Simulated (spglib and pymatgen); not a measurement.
Space group I4mm (No. 107); a = b = 3.912 Å, c = 20.190 Å, α = β = γ = 90.00°

```csv
atom,site,symmetry,x,y,z
Sr,2a,4mm,0.0000,0.0000,0.5053
Sr,2a,4mm,0.0000,0.0000,0.6825
Nd,2a,4mm,0.0000,0.0000,0.3178
Mn,2a,4mm,0.0000,0.0000,0.9034
Mn,2a,4mm,0.0000,0.0000,0.0990
O,2a,4mm,0.0000,0.0000,0.8038
O,2a,4mm,0.0000,0.0000,0.2027
O,4b,2mm.,0.0000,0.5000,0.3958
O,4b,2mm.,0.0000,0.5000,0.0976
O,2a,4mm,0.0000,0.0000,0.9986
```

**Question.** Expand the sites to the full conventional cell.

**Answer.** 24 atoms, in fractional coordinates:

```json
[
 {"atom": "Sr", "x": "0.0000", "y": "0.0000", "z": "0.5053"},
 {"atom": "Sr", "x": "0.5000", "y": "0.5000", "z": "0.0053"},
 {"atom": "Sr", "x": "0.0000", "y": "0.0000", "z": "0.6825"},
 {"atom": "Sr", "x": "0.5000", "y": "0.5000", "z": "0.1825"},
 {"atom": "Nd", "x": "0.0000", "y": "0.0000", "z": "0.3178"},
 {"atom": "Nd", "x": "0.5000", "y": "0.5000", "z": "0.8178"},
 {"atom": "Mn", "x": "0.0000", "y": "0.0000", "z": "0.9034"},
 {"atom": "Mn", "x": "0.5000", "y": "0.5000", "z": "0.4034"},
 {"atom": "Mn", "x": "0.0000", "y": "0.0000", "z": "0.0990"},
 {"atom": "Mn", "x": "0.5000", "y": "0.5000", "z": "0.5990"},
 {"atom": "O", "x": "0.0000", "y": "0.0000", "z": "0.8038"},
 {"atom": "O", "x": "0.5000", "y": "0.5000", "z": "0.3038"},
 {"atom": "O", "x": "0.0000", "y": "0.0000", "z": "0.2027"},
 {"atom": "O", "x": "0.5000", "y": "0.5000", "z": "0.7027"},
 {"atom": "O", "x": "0.0000", "y": "0.5000", "z": "0.3958"},
 {"atom": "O", "x": "0.0000", "y": "0.5000", "z": "0.8958"},
 {"atom": "O", "x": "0.5000", "y": "0.0000", "z": "0.3958"},
 {"atom": "O", "x": "0.5000", "y": "0.0000", "z": "0.8958"},
 {"atom": "O", "x": "0.0000", "y": "0.5000", "z": "0.0976"},
 {"atom": "O", "x": "0.0000", "y": "0.5000", "z": "0.5976"},
 {"atom": "O", "x": "0.5000", "y": "0.0000", "z": "0.0976"},
 {"atom": "O", "x": "0.5000", "y": "0.0000", "z": "0.5976"},
 {"atom": "O", "x": "0.0000", "y": "0.0000", "z": "0.9986"},
 {"atom": "O", "x": "0.5000", "y": "0.5000", "z": "0.4986"}
]
```

Structure: Materials Project mp-1218753, relaxed with DFT. By spglib and pymatgen, symprec 0.01 Å.
